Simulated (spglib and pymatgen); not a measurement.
This cell was written in a non-standard basis with a shifted origin.

```
CELL_PARAMETERS angstrom
      0.03734     7.15995    -1.75368
      5.73970    -9.78434     2.12424
     -2.66032    -3.59533    -2.80837
ATOMIC_POSITIONS crystal
  F  0.51280 0.98281 0.29180
  F  0.94204 0.98821 0.88766
  F  0.94204 0.59847 0.42308
  F  0.60020 0.42755 0.75216
  F  0.60020 0.81729 0.21674
  F  0.02944 0.43295 0.34802
  F  0.02944 0.24113 0.05012
  F  0.51280 0.17463 0.58970
  Li 0.96566 0.30515 0.66718
  Li 0.57658 0.11061 0.97264
  Mn 0.27112 0.20788 0.31991
  Mn 0.27112 0.70788 0.31991
```

Question: Determine the space group and list the independent atoms.

Answer: Monoclinic, point group 2/m, Pearson symbol mS24; the primitive cell holds 12 atoms. Sites, in one of the equivalent choices of origin:

Space group C2/c (No. 15); a = 11.541 Å, b = 5.329 Å, c = 5.281 Å, α = γ = 90.00°, β = 103.23°

```csv
atom,site,symmetry,x,y,z
Li,4e,2,0.0000,0.0973,0.7500
Mn,4d,-1,0.2500,0.2500,0.5000
F,8f,1,0.0959,0.1292,0.4949
F,8f,1,0.1949,0.4145,0.1772
```

The structure is the DFT-relaxed one (GGA, GGA+U or r2SCAN) of Materials Project entry mp-1176638. Analysis: spglib and pymatgen, 0.01 Å.
